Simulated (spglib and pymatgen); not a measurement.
# CuSeO₃: a form to analyse

CuSeO$_{3}$: orthorhombic, a = 5.9494 Å, b = 12.2536 Å, c = 6.9918 Å, α = 90.00°, β = 90.00°, γ = 90.00°.

Question: Compute d for (3 3 -1) and (-1 3 -2) and their interplanar angle.

Answer: d(3 3 -1) = 1.729 Å, d(-1 3 -2) = 2.425 Å, angle between normals 86.1°; both lie in the zone [-3 7 12].

Question: Give the spacings of the planes (-2 0 3) and (100) and the angle between them.

Answer: d(-2 0 3) = 1.835 Å, d(100) = 5.949 Å, angle between normals 128.1°; both lie in the zone [010].

Question: Compute d for (0 3 -1) and (012) and their interplanar angle.

Answer: d(0 3 -1) = 3.527 Å, d(012) = 3.362 Å, angle between normals 104.4°; both lie in the zone [100].

The structure is the DFT-relaxed one (GGA, GGA+U or r2SCAN) of Materials Project entry mp-22688. Worked out with spglib and pymatgen to 0.01 Å.
